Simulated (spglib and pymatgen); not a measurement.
**Sm₂TeO₆ in P2₁2₁2₁**

Space group P2₁2₁2₁ (No. 19); a = 5.375 Å, b = 9.235 Å, c = 10.098 Å, α = 90.00°, β = 90.00°, γ = 90.00°

| atom | site | symmetry | x | y | z |
|---|---|---|---|---|---|
| Sm | 4a | 1 | 0.0247 | 0.3959 | 0.0399 |
| Sm | 4a | 1 | 0.0346 | 0.2827 | 0.6365 |
| Te | 4a | 1 | 0.0414 | 0.0046 | 0.1448 |
| O | 4a | 1 | 0.9264 | 0.1507 | 0.0244 |
| O | 4a | 1 | 0.1669 | 0.5528 | 0.2100 |
| O | 4a | 1 | 0.3178 | 0.1378 | 0.7586 |
| O | 4a | 1 | 0.3106 | 0.1389 | 0.1774 |
| O | 4a | 1 | 0.2231 | 0.3876 | 0.4332 |
| O | 4a | 1 | 0.2528 | 0.0856 | 0.5079 |

Q: Expand the sites to the full conventional cell.

A: 36 atoms, in fractional coordinates:

```csv
atom,x,y,z
Sm,0.0247,0.3959,0.0399
Sm,0.4753,0.6041,0.5399
Sm,0.5247,0.1041,0.9601
Sm,0.9753,0.8959,0.4601
Sm,0.0346,0.2827,0.6365
Sm,0.4654,0.7173,0.1365
Sm,0.5346,0.2173,0.3635
Sm,0.9654,0.7827,0.8635
Te,0.0414,0.0046,0.1448
Te,0.4586,0.9954,0.6448
Te,0.5414,0.4954,0.8552
Te,0.9586,0.5046,0.3552
O,0.0736,0.6507,0.4756
O,0.4264,0.3493,0.9756
O,0.5736,0.8493,0.5244
O,0.9264,0.1507,0.0244
O,0.1669,0.5528,0.2100
O,0.3331,0.4472,0.7100
O,0.6669,0.9472,0.7900
O,0.8331,0.0528,0.2900
O,0.1822,0.8622,0.2586
O,0.3178,0.1378,0.7586
O,0.6822,0.6378,0.7414
O,0.8178,0.3622,0.2414
O,0.1894,0.8611,0.6774
O,0.3106,0.1389,0.1774
O,0.6894,0.6389,0.3226
O,0.8106,0.3611,0.8226
O,0.2231,0.3876,0.4332
O,0.2769,0.6124,0.9332
O,0.7231,0.1124,0.5668
O,0.7769,0.8876,0.0668
O,0.2472,0.9144,0.0079
O,0.2528,0.0856,0.5079
O,0.7472,0.5856,0.9921
O,0.7528,0.4144,0.4921
```

Structure: Materials Project mp-772900, relaxed with DFT. Worked out with spglib and pymatgen to 0.01 Å.
